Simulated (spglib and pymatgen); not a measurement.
Data:

```xyz
20
Lattice="5.3146 0.0000 0.0000 1.3874 6.5045 0.0000 1.3950 0.4672 6.4897" Properties=species:S:1:pos:R:3 pbc="T T T"
Na     2.0017     1.4071     1.9456
Na     6.0953     5.5645     4.5441
Ti     4.6748     2.7121     0.5743
Ti     3.4222     4.2596     5.9154
Si     2.8833     4.7290     2.5063
Si     5.2137     2.2426     3.9834
Si     5.5405     5.8518     1.3057
Si     2.5566     1.1199     5.1840
O      2.7512     4.2454     4.0386
O      5.3458     2.7262     2.4512
O      2.8774     3.5699     1.3401
O      5.2197     3.4018     5.1496
O      4.2457     5.6529     2.3298
O      3.8513     1.3187     4.1599
O      6.9033     5.7436     2.2422
O      1.1937     1.2281     4.2475
O      5.5439     4.6050     0.2323
O      2.5531     2.3667     6.2574
O      4.0075     0.8354     0.6983
O      4.0895     6.1363     5.7914
```

Task: Find the space group, the conventional cell and the occupied Wyckoff positions.

Result: Triclinic, point group -1, Pearson symbol aP20; the primitive cell holds 20 atoms. Sites, in one of the equivalent choices of origin:

Space group P-1 (No. 2); a = 5.315 Å, b = 6.651 Å, c = 6.654 Å, α = 83.55°, β = 77.90°, γ = 77.96°

| atom | site | symmetry | x | y | z |
|---|---|---|---|---|---|
| Na | 2i | 1 | 0.2471 | 0.1948 | 0.2998 |
| Ti | 2i | 1 | 0.7492 | 0.4106 | 0.0885 |
| Si | 2i | 1 | 0.2586 | 0.6993 | 0.3862 |
| Si | 2i | 1 | 0.2414 | 0.1148 | 0.7988 |
| O | 2i | 1 | 0.1956 | 0.6080 | 0.6223 |
| O | 2i | 1 | 0.3478 | 0.5340 | 0.2065 |
| O | 2i | 1 | 0.5155 | 0.1567 | 0.6410 |
| O | 2i | 1 | 0.0158 | 0.1418 | 0.6545 |
| O | 2i | 1 | 0.1504 | 0.2946 | 0.9642 |
| O | 2i | 1 | 0.6943 | 0.1207 | 0.1076 |

Coordinates from mp-1105550 of the Materials Project (computed, not measured). Analysis: spglib and pymatgen, 0.01 Å.
